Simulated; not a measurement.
Unnamed-code run on CaClF (P4/nmm, 6 atoms in the cell): self-consistent single point.

Computed with PBEsol, default PAW files made with PBE (plane waves; the unnamed code).

```
CaClF
1.0
    3.87066     0.00000     0.00000
    0.00000     3.87066     0.00000
    0.00000     0.00000     6.83236
Ca Cl F
2 2 2
Cartesian
  0.00000   1.93533   5.49889
  1.93533   0.00000   1.33347
  1.93533   0.00000   4.40755
  0.00000   1.93533   2.42480
  1.93533   1.93533   0.00000
  0.00000   0.00000   0.00000
```

Reference input (self-consistent single point, DFT, LDA (PW92), plane waves, default PAW files made with PBE): basis.ecutwfc = 420 eV; kpoints.mp_grid.grid = 7 7 4; hamiltonian.xc = lda; hamiltonian.pseudopotentials = {kind: paw} (the program's default PAW files); scf.occupations.method = fermi_dirac; scf.occupations.width = 0.05 eV. This run's input differs from it in these lines:

Input for the unnamed code:
```diff
@@ -18,3 +18,3 @@
 hamiltonian:
-  xc: lda
+  xc: pbesol
   pseudopotentials: { kind: paw }
```

Output, abridged:

```
SCF iter   1: F=—  HF=-7323.621671 eV  |F-HF|=—  |Δ(HF+E_count)|=         —  Δρ=1.03e-2  dr2=8.00e-2  ethr=1.77e-3  ⟨swp⟩=8.3  Hψ=4741  notcnv=0
all-band conjugate gradients solve this SCF's bands
preconditioner: auto → Resta (q_TF=auto, 2.405 Å⁻¹)
SCF iter   2: F=—  HF=-7323.598841 eV  |F-HF|=—  |Δ(HF+E_count)|=   2.28e-2  Δρ=2.65e-3  dr2=5.54e-3  ethr=1.67e-4  ⟨swp⟩=2.0  Hψ=1934  notcnv=0  defer=41
SCF iter   3: F=—  HF=-7323.597836 eV  |F-HF|=—  |Δ(HF+E_count)|=   1.00e-3  Δρ=1.05e-3  dr2=1.04e-3  ethr=1.15e-5  ⟨swp⟩=2.0  Hψ=1215  notcnv=0  defer=41
SCF iter   4: F=—  HF=-7323.597849 eV  |F-HF|=—  |Δ(HF+E_count)|=   1.30e-5  Δρ=3.05e-4  dr2=5.05e-5  ethr=2.18e-6  ⟨swp⟩=2.8  Hψ=1522  notcnv=0  defer=41
SCF iter   5: F=—  HF=-7323.597856 eV  |F-HF|=—  |Δ(HF+E_count)|=   6.71e-6  Δρ=3.55e-5  dr2=1.06e-6  ethr=1.05e-7  ⟨swp⟩=2.4  Hψ=1350  notcnv=0  defer=41
SCF iter   6: F=-7323.597857 eV  HF=-7323.597857 eV  |F-HF|=1.10e-7  |Δ(HF+E_count)|=   1.22e-6  Δρ=9.20e-6  dr2=5.72e-8  ethr=2.08e-10  ⟨swp⟩=8.3  Hψ=4224  notcnv=0
SCF 1 converged in 6 iterations: F = -7323.597857 eV  dr2 = 5.72e-8
Free energy (F): -7323.597857 eV
Internal energy: -7323.597857 eV  (E = F + TS)
E sigma→0 (E₀):  -7323.597857 eV
Fermi energy:    7.601484 eV
--- Forces (eV/Å), atoms counted from 1 ---
  atom   1  Ca     0.00000000     0.00000000     0.10562117
  atom   2  Ca     0.00000000     0.00000000    -0.10562117
  atom   3  Cl     0.00000000     0.00000000    -0.02499265
  atom   4  Cl     0.00000000     0.00000000     0.02499265
  atom   5  F      0.00000000     0.00000000     0.00000000
  atom   6  F      0.00000000     0.00000000     0.00000000
--- Stress (GPa, compression-positive) ---
       -1.423782       0.000000       0.000000
        0.000000      -1.423782       0.000000
        0.000000       0.000000      -1.399736
  P = ⅓ Tr σ = -1.4158 GPa (-14.158 kbar)
  The stress holds the Pulay correction. Without it, at fixed plane waves, as pw.x and ABINIT print it: P = -1.6687 GPa
```

The run converged in 6 iterations. Against the reference run the pressure goes from -4.90 to -1.42 GPa, the largest force goes from 0.271 to 0.106 eV/Å and the gap on the mesh goes from 5.413 to 5.543 eV.

The starting cell comes from a database of computed structures (which also holds hypothetical and non-ambient phases and stackings), without a prior relaxation at this level. Its lattice was rescaled by a random factor within 2.5 % of one. The unnamed code's pressure includes its estimate of the finite-basis (Pulay) stress.
